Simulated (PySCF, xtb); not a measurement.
Al4Li, SMILES [Al]12[Al]3[Al]4[Al]1[Li-]234 (connectivity only; charge and spin as stated), charge -1, multiplicity 1.

Harmonic wavenumbers (cm⁻¹) from GFN2-xTB in xtb at its own minimum, in rising order: 92, 116, 116, 140, 283, 283, 326, 330, 404.

**Question.** What does PBE-D3(BJ)/def2-SVPD run with PySCF 2.14.0 give at its own minimum? (An estimate is asked for; the answer gives what the named calculation found.)

**Answer.** 32, 32, 125, 164, 265, 265, 275, 285, 306. Paired by order, the mean absolute difference is 45 cm⁻¹ and the zero-point energies are 3.0 and 2.5 kcal/mol.
